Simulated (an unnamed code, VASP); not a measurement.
## InAs: VASP beside the unnamed code

Aim: how closely do two programs agree when they are given the same cell, functional and k mesh? The cell is taken from a series of runs on this material, whose earlier steps may have relaxed, scaled, displaced or heated it; both programs get it as it stands.

Program: the unnamed code. Level of theory: plane waves, with VASP 6.6.1 beside it; PBEsol. Results are calculated unless marked as measured.

### 1. The starting structure

It takes space group F-43m (No. 216, cubic). Conventional cell: a = 6.088 Å, b = 6.088 Å, c = 6.088 Å, α = 90.00°, β = 90.00°, γ = 90.00°. As has 4 In at 2.64 Å nearest. Nearest to In lie 4 As at 2.64 Å. Farther neighbours are not listed.

As a file:

```cif
data_structure
_symmetry_space_group_name_H-M 'F-43m'
_symmetry_Int_Tables_number 216
_cell_length_a 6.0880
_cell_length_b 6.0880
_cell_length_c 6.0880
_cell_angle_alpha 90.000
_cell_angle_beta 90.000
_cell_angle_gamma 90.000
_cell_volume 225.65
loop_
_atom_site_label
_atom_site_type_symbol
_atom_site_symmetry_multiplicity
_atom_site_Wyckoff_symbol
_atom_site_fract_x
_atom_site_fract_y
_atom_site_fract_z
_atom_site_occupancy
As1 As 4 c 0.25000 0.75000 0.75000 1
In1 In 4 a 0.00000 0.50000 0.50000 1
```

### 2. VASP: relaxation of cell and atoms, PBEsol

The relaxed volume is the usual yardstick between codes: in a stiff, nearly cubic crystal its relative difference is about their pressure difference at one cell divided by the bulk modulus.

Lines of VASP's logs that name or quote its potential files are left out.

The input, INCAR:

```
SYSTEM = InAs
PREC = Accurate
ENCUT = 500
EDIFF = 1E-07
NELM = 120
ISMEAR = 0
SIGMA = 0.02
LREAL = .FALSE.
ALGO = Normal
GGA = PS
NBANDS = 44
LORBIT = 11
LWAVE = .FALSE.
LCHARG = .FALSE.
ISIF = 3
IBRION = 2
NSW = 80
EDIFFG = -0.005
LASPH = .TRUE.
GGA_COMPAT = .FALSE.
NELMIN = 4
KPAR = 2
```

The input, POSCAR:

```
InAs
1.0
    6.0880210000      0.0000000000      0.0000000000
    0.0000000000      6.0880210000      0.0000000000
    0.0000000000      0.0000000000      6.0880210000
As In
4 4
Direct
    0.2499999589      0.2499999589      0.2499999589
    0.7500000411      0.7500000411      0.2499999589
    0.7500000411      0.2499999589      0.7500000411
    0.2499999589      0.7500000411      0.7500000411
    0.0000000000      0.0000000000      0.0000000000
    0.5000000821      0.5000000821      0.0000000000
    0.5000000821      0.0000000000      0.5000000821
    0.0000000000      0.5000000821      0.5000000821
```

The input, KPOINTS:

```
Automatic mesh
0
Gamma
6 6 6
0 0 0
```

Potentials, in the order of the species: As and In_d (PBE family, release 64).

On the command line:

```sh
$ mpirun -np 2 vasp_std
```

Numbers of over 12 decimals in the logs are rounded to 6 here.

Output:

```text
[banner, memory and clock lines left out]
running    2 mpi-ranks, on    1 nodes
 distrk:  each k-point on    1 cores,    2 groups
 distr:  one band on    1 cores,    1 groups

 POSCAR found type information on POSCAR AsIn
 POSCAR found :  2 types and       8 ions
|                                                                             |
|               ----> ADVICE to this user running VASP <----                  |
|                                                                             |
|     You enforced a specific xc type in the INCAR file but a different       |
|     [... a line on the potential file left out ...]
|     I HOPE YOU KNOW WHAT YOU ARE DOING!                                     |
|                                                                             |

 LDA part: xc-table for (Slater+PW92), standard interpolation
 POSCAR, INCAR and KPOINTS ok, starting setup
 FFT: planning ... GRIDC
 FFT: planning ... GRID_SOFT
 FFT: planning ... GRID
 WAVECAR not read
 entering main loop
       N       E                     dE             d eps       ncg     rms          rms(c)
DAV:   1     0.688887041189E+03    0.68889E+03   -0.31219E+04  1760   0.176E+03
DAV:   2     0.599591446001E+02   -0.62893E+03   -0.61630E+03  1760   0.460E+02
DAV:   3    -0.296313989973E+02   -0.89591E+02   -0.87370E+02  2048   0.189E+02
DAV:   4    -0.348958749896E+02   -0.52645E+01   -0.52373E+01  2136   0.452E+01
DAV:   5    -0.351198583139E+02   -0.22398E+00   -0.22389E+00  2652   0.883E+00    0.904E+00
DAV:   6    -0.340724212442E+02    0.10474E+01   -0.21321E+00  2320   0.162E+01    0.467E+00
DAV:   7    -0.339714491326E+02    0.10097E+00   -0.92628E-01  2680   0.501E+00    0.132E+00
DAV:   8    -0.339626145600E+02    0.88346E-02   -0.11649E-01  2468   0.325E+00    0.580E-01
DAV:   9    -0.339617220160E+02    0.89254E-03   -0.13511E-02  2456   0.139E+00    0.283E-01
DAV:  10    -0.339621387552E+02   -0.41674E-03   -0.13810E-03  2224   0.251E-01    0.127E-01
DAV:  11    -0.339622497050E+02   -0.11095E-03   -0.35860E-04  2412   0.143E-01    0.630E-02
DAV:  12    -0.339622435971E+02    0.61078E-05   -0.35684E-05  2504   0.433E-02    0.144E-02
DAV:  13    -0.339622472372E+02   -0.36400E-05   -0.24638E-05  2352   0.165E-02    0.149E-02
DAV:  14    -0.339622448669E+02    0.23703E-05   -0.56440E-06  2060   0.131E-02    0.845E-03
DAV:  15    -0.339622445896E+02    0.27736E-06   -0.14543E-06  1828   0.399E-03    0.162E-03
DAV:  16    -0.339622446431E+02   -0.53511E-07   -0.47037E-08  1044   0.149E-03
   1 F= -.33962245E+02 E0= -.33962173E+02  d E =-.339622E+02
 curvature:   0.00 expect dE= 0.000E+00 dE for cont linesearch  0.000E+00
 trial: gam= 0.00000 g(F)=  0.661E-41 g(S)=  0.152E-03 ort = 0.000E+00 (trialstep = 0.100E+01)
 search vector abs. value=  0.152E-03
 bond charge predicted
       N       E                     dE             d eps       ncg     rms          rms(c)
DAV:   1    -0.339640624399E+02   -0.18179E-02   -0.47503E-02  2300   0.274E+00    0.265E-01
DAV:   2    -0.339625695958E+02    0.14928E-02   -0.35164E-03  2292   0.865E-01    0.976E-02
DAV:   3    -0.339623049295E+02    0.26467E-03   -0.92232E-04  2472   0.395E-01    0.462E-02
DAV:   4    -0.339623037953E+02    0.11342E-05   -0.35587E-05  1868   0.398E-02    0.430E-02
DAV:   5    -0.339622957513E+02    0.80440E-05   -0.35590E-06  2032   0.111E-02    0.245E-02
DAV:   6    -0.339622880198E+02    0.77315E-05   -0.37648E-06  2004   0.885E-03    0.134E-02
DAV:   7    -0.339622882198E+02   -0.19997E-06   -0.40144E-07  1592   0.447E-03    0.566E-03
DAV:   8    -0.339622879360E+02    0.28379E-06   -0.93214E-07  2008   0.132E-02    0.120E-02
DAV:   9    -0.339622875744E+02    0.36162E-06   -0.23449E-07   968   0.697E-03    0.373E-03
DAV:  10    -0.339622875620E+02    0.12411E-07   -0.80621E-08  1068   0.197E-03
   2 F= -.33962288E+02 E0= -.33962216E+02  d E =-.429189E-04
 trial-energy change:   -0.000043  1 .order   -0.000047   -0.000152    0.000058
 step:   0.6990(harm=  0.7227)  dis= 0.00000  next Energy=   -33.962296 (dE=-0.518E-04)
 reached required accuracy - stopping structural energy minimisation
```

Parts of OUTCAR (step 2):

```text
ion  position               nearest neighbor table
   1  0.250  0.250  0.250-   5 2.64   6 2.64   7 2.64   8 2.64
   2  0.750  0.750  0.250-   5 2.64   6 2.64   7 2.64   8 2.64
   3  0.750  0.250  0.750-   5 2.64   7 2.64   6 2.64   8 2.64
   4  0.250  0.750  0.750-   5 2.64   8 2.64   7 2.64   6 2.64
   5  0.000  0.000  0.000-   1 2.64   2 2.64   3 2.64   4 2.64
   6  0.500  0.500  0.000-   2 2.64   3 2.64   4 2.64   1 2.64
   7  0.500  0.000  0.500-   3 2.64   2 2.64   4 2.64   1 2.64
   8  0.000  0.500  0.500-   4 2.64   3 2.64   2 2.64   1 2.64

  LATTYP: Found a simple cubic cell.
 ALAT       =     6.0880210000

 Subroutine GETGRP returns: Found 24 space group operations
 (whereof 24 operations were pure point group operations)

The static configuration has the point symmetry T_d .

 Found     20 irreducible k-points:

   k-points           NKPTS =     20   k-points in BZ     NKDIM =     20   number of bands    NBANDS=     44

   dimension x,y,z NGX =    48 NGY =   48 NGZ =   48
   dimension x,y,z NGXF=    96 NGYF=   96 NGZF=   96

   ENCUT  =  500.0 eV  36.75 Ry    6.06 a.u.  11.10 11.10 11.10*2*pi/ulx,y,z

   NELECT =      72.0000    total number of electrons

 k-points in reciprocal lattice and weights: Automatic mesh
   0.00000000  0.00000000  0.00000000       0.005
   0.16666667  0.00000000  0.00000000       0.028
   0.33333333  0.00000000  0.00000000       0.028
   0.50000000  0.00000000  0.00000000       0.014
   0.16666667  0.16666667  0.00000000       0.056
   0.33333333  0.16666667  0.00000000       0.111
   0.50000000  0.16666667  0.00000000       0.056
   0.33333333  0.33333333  0.00000000       0.056
   0.50000000  0.33333333  0.00000000       0.056
[...]
0.50000000  0.50000000  0.33333333       0.028
   0.50000000  0.50000000  0.50000000       0.005

 average (electrostatic) potential at core
       1 -49.7043       2 -49.7043       3 -49.7043       4 -49.7043       5 -96.6205
       6 -96.6205       7 -96.6205       8 -96.6205

 E-fermi :   4.1592

 k-point     1 :       0.0000    0.0000    0.0000
  band No.  band energies     occupation
    ...
     33       1.8816      2.00000
     34       3.7603      2.00000
     35       4.1531      1.33347
     36       4.1531      1.33326
     37       4.1531      1.33326
     38       5.6298      0.00000
     39       5.6298      0.00000
     40       5.6298      0.00000
     41       6.1309      0.00000
     42       6.1309      0.00000
    ...

 k-point     2 :       0.1667    0.0000    0.0000
  band No.  band energies     occupation
    ...
     32       1.9850      2.00000
     33       1.9850      2.00000
     34       2.7209      2.00000
     35       3.8970      2.00000
     36       3.8970      2.00000
     37       5.1909      0.00000
     38       5.6918      0.00000
     39       6.0644      0.00000
     40       6.0645      0.00000
     41       6.2881      0.00000
    ...

 k-point     3 :       0.3333    0.0000    0.0000
  band No.  band energies     occupation
    ...
     32       1.5496      2.00000
     33       2.2869      2.00000
     34       2.2869      2.00000
     35       3.3408      2.00000
     36       3.3408      2.00000
     37       5.9200      0.00000
     38       6.2551      0.00000
     39       6.6417      0.00000
     40       6.9653      0.00000
     41       7.1546      0.00000
    ...

  Total       -0.0351805     -0.0351805     -0.0351805      0.0000000      0.0000000     -0.0000000
  in kB       -0.2493813     -0.2493813     -0.2493813      0.0000000      0.0000000     -0.0000000
  external PRESSURE =      -0.2493813 kB  Pullay stress =       0.0000000 kB

  energy-cutoff  :      500.00
  volume of cell :      226.02
      direct lattice vectors                 reciprocal lattice vectors
     6.091387184  0.000000000 -0.000000000     0.164166219  0.000000000  0.000000000
     0.000000000  6.091387184  0.000000000     0.000000000  0.164166219  0.000000000
    -0.000000000  0.000000000  6.091387184     0.000000000  0.000000000  0.164166219

 POSITION                                       TOTAL-FORCE (eV/Angst)
 -----------------------------------------------------------------------------------
      1.52285      1.52285      1.52285         0.000000     -0.000000      0.000000
      4.56854      4.56854      1.52285         0.000000      0.000000      0.000000
      4.56854      1.52285      4.56854         0.000000      0.000000      0.000000
      1.52285      4.56854      4.56854         0.000000      0.000000      0.000000
      6.09139      6.09139     -0.00000         0.000000     -0.000000     -0.000000
      3.04569      3.04569      6.09139        -0.000000      0.000000      0.000000
      3.04569      6.09139      3.04569        -0.000000     -0.000000     -0.000000
     -0.00000      3.04569      3.04569         0.000000      0.000000     -0.000000
 -----------------------------------------------------------------------------------
    total drift:                               -0.000414     -0.000414     -0.000414

  FREE ENERGIE OF THE ION-ELECTRON SYSTEM (eV)
  ---------------------------------------------------
  free  energy   TOTEN  =       -33.9622875620 eV

  energy  without entropy=      -33.9621447265  energy(sigma->0) =      -33.96221614

 reached required accuracy - stopping structural energy minimisation

 total charge
# of ion       s       p       d       tot
------------------------------------------
    1        1.225   1.546   0.021   2.792
    2        1.225   1.546   0.021   2.792
    3        1.225   1.546   0.021   2.792
    4        1.225   1.546   0.021   2.792
    5        0.849   0.716   9.886  11.452
    6        0.849   0.716   9.886  11.452
    7        0.849   0.716   9.886  11.452
    8        0.849   0.716   9.886  11.452
--------------------------------------------------
tot          8.298   9.049  39.629  56.976

[... 3 further parts left out ...]
```

CONTCAR:

```
InAs
   1.00000000000000
     6.0913871840447333    0.0000000000000000   -0.0000000000000000
     0.0000000000000000    6.0913871840447333    0.0000000000000000
    -0.0000000000000000    0.0000000000000000    6.0913871840447333
  As              In
     4     4
Direct
     0.2499999588999984    0.2499999588999984    0.2499999588999984
     0.7500000411000016    0.7500000411000016    0.2499999588999984
     0.7500000411000016    0.2499999588999984    0.7500000411000016
     0.2499999588999984    0.7500000411000016    0.7500000411000016
     1.0000000000000000    1.0000000000000000    0.0000000000000000
     0.5000000821000015    0.5000000821000015    1.0000000000000000
     0.5000000821000015    1.0000000000000000    0.5000000821000015
     0.0000000000000000    0.5000000821000015    0.5000000821000015
```

(Continued in part 2 of 2.)

[Lines on the potential files, build, host, timing and source positions are cut from VASP's logs without a mark.]

[Logs are printed without paths, hosts, clocks, repeated set-up lines and the standing remarks that a program may print on its own settings, such as how far it seeks lower states.]

[Hosts, paths, dates, database ids (printed as entryN), source tags and the programs' standing remarks are cut or masked in the printed files.]

[VASP runs that did not converge can be left out without a line of their own.]
